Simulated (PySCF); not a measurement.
Gas-phase reaction: InCH3 + C2H2 (acetylene) → InH + C3H4 (allene)

Computed with PySCF and rigid-rotor harmonic-oscillator thermochemistry at 1 bar. † marks an energy on the PBE0/def2-TZVP geometry and frequencies; other levels use their own. CCSD(T) freezes the core. All species are closed-shell singlets. In: scalar-relativistic def2 core potential, no spin-orbit coupling. InCH3, InH: computed as isolated molecules; such fragments, hydroxides, amides, oligomers or adducts are transient or little studied in the gas. CCSD(T) isn't extrapolated to the basis-set limit.

LDA/def2-TZVP† gives ΔH°(298 K) = -32 kJ.

Task: What do r2SCAN/def2-TZVP†, PBE/def2-SVP, CCSD(T)/def2-TZVPP† give?

Result: r2SCAN/def2-TZVP†: -18 kJ; PBE/def2-SVP: -37 kJ; CCSD(T)/def2-TZVPP†: 7 kJ. For scale, ΔH°(298 K) is -32 kJ at this level, -8 kJ at ωB97M-V/def2-TZVP†, and runs from -69 to 25 kJ over the 18 levels computed.
